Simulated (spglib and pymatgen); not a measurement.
Space group Pm (No. 6); a = 5.5551 Å, b = 4.4750 Å, c = 7.3685 Å, α = γ = 90.00°, β = 90.06°

```json
[
 {"atom": "Nd", "site": "1a", "symmetry": "m", "x": "0.6210", "y": "0.0000", "z": "0.3230"},
 {"atom": "Nd", "site": "1a", "symmetry": "m", "x": "0.8822", "y": "0.0000", "z": "0.8130"},
 {"atom": "Nd", "site": "1b", "symmetry": "m", "x": "0.3706", "y": "0.5000", "z": "0.6764"},
 {"atom": "Nd", "site": "1b", "symmetry": "m", "x": "0.1256", "y": "0.5000", "z": "0.1895"},
 {"atom": "Cu", "site": "1a", "symmetry": "m", "x": "0.3909", "y": "0.0000", "z": "0.9643"},
 {"atom": "Cu", "site": "1b", "symmetry": "m", "x": "0.8798", "y": "0.5000", "z": "0.5343"},
 {"atom": "Cu", "site": "1b", "symmetry": "m", "x": "0.6179", "y": "0.5000", "z": "0.0337"},
 {"atom": "Ni", "site": "1a", "symmetry": "m", "x": "0.1121", "y": "0.0000", "z": "0.4658"}
]
```

**Question.** Decompose the zone-centre vibrations into irreducible representations and say which are IR or Raman active.

**Answer.** Point group m, 8 atoms in the primitive cell, 24 modes. Γ = 16A' + 8A''. Acoustic: 2A' + A''. IR active: 14A' + 7A''. Raman active: 14A' + 7A''. Silent: none. (Labels as in phonopy's character tables, standard setting.)

The structure is the DFT-relaxed one (GGA, GGA+U or r2SCAN) of Materials Project entry mp-1220196. Worked out with spglib and pymatgen to 0.01 Å.
